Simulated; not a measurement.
# Unnamed-code run on RbAlF₄ (P4/mbm, 12 atoms in the cell): self-consistent single point

Level of theory: HSE06, default PAW files made with PBE (plane waves; the unnamed code).

The input file:

Input for the unnamed code:
```yaml
crystal:
  lattice:
    - [5.086538, 0.000000, 0.000000]
    - [0.000000, 5.086538, 0.000000]
    - [0.000000, 0.000000, 6.282381]
  atoms:
    - { symbol: Rb, position: [0.500000, 0.000000, 0.500000] }
    - { symbol: Rb, position: [0.000000, 0.500000, 0.500000] }
    - { symbol: Al, position: [0.500000, 0.500000, 0.000000] }
    - { symbol: Al, position: [0.000000, 0.000000, 0.000000] }
    - { symbol: F, position: [0.500000, 0.500000, 0.280720] }
    - { symbol: F, position: [0.500000, 0.500000, 0.719280] }
    - { symbol: F, position: [0.000000, 0.000000, 0.719280] }
    - { symbol: F, position: [0.000000, 0.000000, 0.280720] }
    - { symbol: F, position: [0.202220, 0.702220, 0.000000] }
    - { symbol: F, position: [0.797780, 0.297780, 0.000000] }
    - { symbol: F, position: [0.297780, 0.202220, 0.000000] }
    - { symbol: F, position: [0.702220, 0.797780, 0.000000] }
basis:
  ecutwfc: 30.9 Ry
kpoints:
  mp_grid: { grid: [4, 4, 3], shift: [0.5, 0.5, 0.5] }
hamiltonian:
  xc: hse06
  pseudopotentials: { kind: paw }
scf:
  occupations: { method: fixed }
output:
  forces: true
  eigenvalues: true
  stress: true
```

Output, abridged:

```
WARN output.stress: scf.convergence.dr2_threshold = 1e-7 eV (the SCF's general default) is looser than the 1.2e-9 eV advised for a printed stress (1e-10 eV for …
WARN output.stress: scf.exx.energy_threshold = 1e-6 eV is looser than the 1.2e-7 eV advised for a stress under a hybrid functional (1e-8 eV for each atom of …
WARN dft: RAYON_NUM_THREADS=1 ignored (pool sized by the plan → 1); use --threads N
Pseudopotentials: kind: paw
Pseudopotential: Rb, paw, valence charge 9
Pseudopotential: Al, paw, valence charge 3
Pseudopotential: F, paw, valence charge 7
davidson cushion auto → on  (no smearing: the cushion is to keep the highest requested band from converging to the state above it …
Crystal: 12 atoms, lattice volume = 162.543 Å³
Basis set: ecut = 420.4159175005146 eV, 3181 PW (Γ), exchange–correlation on 72×72×90 points (8 copies of the dense FFT grid, shifted against one another)
Bands: 52, of which v1, the nominal top of the filled ones, is band 40 counted from 1 (39 counted from 0)
Symmetry: 16 space group operations
Space group: P4/mbm (ITA 127), of the structure as read, at distance tolerance 5.5e-5 Å
k-points: 6 of 48
PAW frozen core: Rb, regenerated for the run's functional, and the local potential with it
PAW frozen core: Al, regenerated for the run's functional, and the local potential with it
PAW frozen core: F, regenerated for the run's functional, and the local potential with it
Initial density: superposition of atomic densities (neutral atoms: chi_scale 0, normalization atom), corrected by the library's trained network
Initial wavefunctions: pseudopotential atomic-orbital guess
Eigensolver: davidson
Functional: x = pbe(κ = 0.804, μ = 0.2195149727645171), c = pbe(β = 0.06672455060314922), warm-up for x = pbe(κ = 0.804, μ = 0.2195149727645171) + 0.25 (exact − pbe) at short range (hse, ω = 0.20786987370883472 Å⁻¹), c = pbe(β = [...]
   [... inner SCF lines left out ...]
SCF 1 stopped early in 2 iterations: F = -14094.329162 eV  dr2 = 8.53e-5
Functional: x = pbe(κ = 0.804, μ = 0.2195149727645171) + 0.25 (exact − pbe) at short range (hse, ω = 0.20786987370883472 Å⁻¹), c = pbe(β = 0.06672455060314922); HSE06 as pw.x's `hse` composes it (authors' and Libxc's form: `xc: wpbeh`)
Exchange kernel: α = 0.2500, screened, ω = 0.2079 Å⁻¹, Wigner–Seitz truncation, v(0) = 1045.0658 eV·Å³, q-mesh 4×4×3, nearest image of the exchange supercell L = 18.85 Å, pair-density grid 30×30×40, without the augmentation charges, whose exchange [...]
SCF 2 stopped early in 7 iterations: F = -14099.345658 eV  dr2 = 6.82e-7
hybrid outer 1: dexx = +2.089e-2 eV, tail = 2.48e-5 eV
Exchange kernel: α = 0.2500, screened, ω = 0.2079 Å⁻¹, Wigner–Seitz truncation, v(0) = 1045.0658 eV·Å³, q-mesh 4×4×3, nearest image of the exchange supercell L = 18.85 Å, pair-density grid 30×30×40, without the augmentation charges, whose exchange [...]
SCF 3 converged in 4 iterations: F = -14099.346247 eV  dr2 = 5.33e-9
hybrid outer 2: dexx = +4.899e-7 eV, tail = 2.44e-8 eV, Δε = 1.16e-3 eV (about 3.68e-5 eV left of the loop's levels), ΔF = 1.55e-3 eV/Å (tail 2.64e-4)
the search or the solves at the SCF's close seem to have found levels that the self-consistency loop had missed (the run counts 1) …
hybrid SCF converged: 2 outer / 11 inner (+2 warm-up), last move |dexx| = 4.90e-7 eV, tail = 2.44e-8 eV
Stability not checked (fock_operator)
Free energy (F): -14099.346247 eV
Frozen-core exchange: fock
Harris-Foulkes:  -14099.346247 eV  (|F-HF|=4.77e-9)
Internal energy: -14099.346247 eV  (E = F + TS)
E sigma→0 (E₀):  -14099.346247 eV
Fermi energy:    0.521480 eV
--- Per-component energies (eV) ---
  E_band       = -571.778074
  E_kinetic    = 2122.633470
  E_local      = -5954.336642  (includes V_loc(G=0)·N_el)
  E_nonlocal   = 939.367032
  E_hartree    = 2137.714038
  E_xc         = -791.603130
  E_vxc        = -923.643897  (∫ρ·V_xc dr)
  E_exx        = -263.569361  (= α·E_x^exact, valence–valence)
  E_paw        = -7716.879714  (= ΣΔE_a)
  E_vpaw       = -504.109845  (= ΣTr[D̂ρ^β])
  E_aug_tail   = 0.016786  (compensation charges beyond the density's cutoff)
  E_ewald      = -4571.619244
  E_core_change = -1.069484  (= ΣΔE_core)
  E_smearing   = -0.000000  (= −TS)
  E_closure    = -0.000001  (closes the sum)
  Σ components = -14099.346247   (vs F -14099.346247, Δ=-3.64e-12)
--- Forces (eV/Å), atoms counted from 1 ---
  atom   1  Rb    -0.00000000     0.00000000     0.00000000
  atom   2  Rb     0.00000000    -0.00000000     0.00000000
  atom   3  Al     0.00000000     0.00000000    -0.00000000
  atom   4  Al     0.00000000     0.00000000    -0.00000000
  atom   5  F      0.00000000     0.00000000    -0.10740961
  atom   6  F     -0.00000000     0.00000000     0.10740961
  atom   7  F      0.00000000     0.00000000     0.10740961
  atom   8  F     -0.00000000     0.00000000    -0.10740961
  atom   9  F      0.01760147     0.01760147     0.00000000
  atom  10  F     -0.01760147    -0.01760147    -0.00000000
  atom  11  F     -0.01760147     0.01760147     0.00000000
  atom  12  F      0.01760147    -0.01760147    -0.00000000
  max |Σ_I F_I| component: 0.00e0 eV/Å
--- Stress (GPa, compression-positive) ---
        1.827462       0.000000       0.000000
        0.000000       1.827462       0.000000
        0.000000       0.000000       1.194079
  P = ⅓ Tr σ = 1.6163 GPa (16.163 kbar)
  The stress holds the Pulay correction. Without it, at fixed plane waves, as pw.x and ABINIT print it: P = 1.3473 GPa
--- Band table (eV; the first three rows and the last of 6) ---
  k-point 0: bands = ["-23.0236", "-22.7491", "-22.6233", "-21.9657", "-21.9390", "-21.5973", "-20.8684", "-20.7670", "-20.7166", "-20.6423", "-6.4035", "-6.2451", "-5.8473", "-5.6908", "-5.6349", "-5.6003", "-5.4658", "-4.1735", "-4.0148", [...]
  k-point 1: bands = ["-22.9780", "-22.7483", "-22.6791", "-21.9641", "-21.9394", "-21.5978", "-20.8198", "-20.7755", "-20.7689", "-20.6234", "-6.3940", "-6.2617", "-5.8346", "-5.6970", "-5.6318", "-5.5602", "-5.4565", "-4.1510", "-4.0443", [...]
  k-point 2: bands = ["-22.9193", "-22.8061", "-22.4673", "-22.1955", "-21.8485", "-21.7027", "-20.8131", "-20.7728", "-20.7163", "-20.6878", "-6.2779", "-5.9567", "-5.9021", "-5.8663", "-5.8070", "-5.5588", "-5.1256", "-4.5813", "-3.5762", [...]
  k-point 5: bands = ["-22.8547", "-22.8142", "-22.3287", "-22.1223", "-21.9950", "-21.8481", "-20.8494", "-20.8405", "-20.6692", "-20.6477", "-6.3633", "-6.2475", "-5.8858", "-5.8575", "-5.4791", "-5.3187", "-4.7262", "-4.3222", "-3.7071", [...]
```

The run converged, with 13 iterations in all over 3 SCF loops.

The starting cell comes from a database of computed structures (which also holds hypothetical and non-ambient phases and stackings), without a prior relaxation at this level. Its lattice was rescaled by a random factor within 2.5 % of one. The unnamed code's pressure includes its estimate of the finite-basis (Pulay) stress. Another mesh or the band path of this cell gives a smaller gap, so this value is not converged in the mesh.

Cost on one core of a shared machine: roughly 80 s.
